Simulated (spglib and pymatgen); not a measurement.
Space group C2/m (No. 12); a = 11.347 Å, b = 3.459 Å, c = 5.807 Å, α = 90.00°, β = 106.16°, γ = 90.00°

| atom | site | symmetry | x | y | z |
|---|---|---|---|---|---|
| Sm | 4i | m | 0.3896 | 0.0000 | 0.1757 |
| Mo | 4i | m | 0.1527 | 0.0000 | 0.3839 |
| C | 2c | 2/m | 0.5000 | 0.5000 | 0.5000 |
| C | 4i | m | 0.2238 | 0.5000 | 0.2676 |

### Question
List the spots of the zero-order Laue zone for the beam along [112].

### Answer
one of each Friedel pair, out to 0.93 1/Å (kinematic intensities, thin crystal, no double diffraction; above 0.5 % of the strongest):

```
hkl      g (1/Å)  d (Å)  I (%)
-------  -------  -----  -----
2 0 -1     0.218  4.588    1.8
1 -1 0     0.303  3.297    3.1
3 -1 -1    0.405  2.469    100
4 0 -2     0.436  2.294     13
5 -1 -2    0.575  1.738    0.8
0 2 -1     0.605  1.652    0.9
5 1 -3     0.668  1.497     29
2 2 -2     0.678  1.475     24
4 -2 -1    0.682  1.467    9.2
7 -1 -3    0.770  1.298    7.0
4 2 -3     0.805  1.242    0.9
6 -2 -2    0.810  1.235     22
7 1 -4     0.868  1.152    2.0
8 0 -4     0.872  1.147    8.7
1 -3 1     0.896  1.117     16
1 3 -2     0.933  1.072    2.0
```

Coordinates from mp-13264 of the Materials Project (computed, not measured). Worked out with spglib and pymatgen to 0.01 Å.
